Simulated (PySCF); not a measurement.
CH3BrF2Si, SMILES [Si](F)(Br)(F)C.

Geometry optimised at PBE0-D3(BJ)/def2-SVP.

Two levels are set side by side: TDA-PBE/def2-SVPD (PySCF) and TDA-ωB97X/def2-SVPD (PySCF). Vertical, same geometry. The lowest singlet is HOMO→LUMO 97 % with PBE and HOMO→LUMO 63 %, HOMO→LUMO+1 17 % with the other functional; states are paired by order. Differences are taken from unrounded values.

```
quantity                               TDA-PBE
-------------------------------------  -------
lowest singlet excitation (eV)            7.01
lowest triplet excitation (TDA) (eV)      6.64
first bright state (f over 0.05) (eV)     7.01
its oscillator strength                   0.06
```

Question: These are the TDA-PBE values. What does TDA-ωB97X give? (Estimate from the structure and the level; the computed values follow.)

Answer: 
| quantity | TDA-ωB97X | TDA-PBE minus TDA-ωB97X |
|---|---|---|
| lowest singlet excitation (eV) | 7.95 | -0.94 |
| lowest triplet excitation (TDA) (eV) | 7.38 | -0.74 |
| first bright state (f over 0.05) (eV) | 7.95 | -0.94 |
| its oscillator strength | 0.05 | 0.01 |

A lower first singlet is the usual sign of a functional without exact exchange. Differences between two approximate levels are no errors against the true value.

Rough cost on one machine, each run with all the roots and properties that it gave: TDA-ωB97X against TDA-PBE about 6 times.
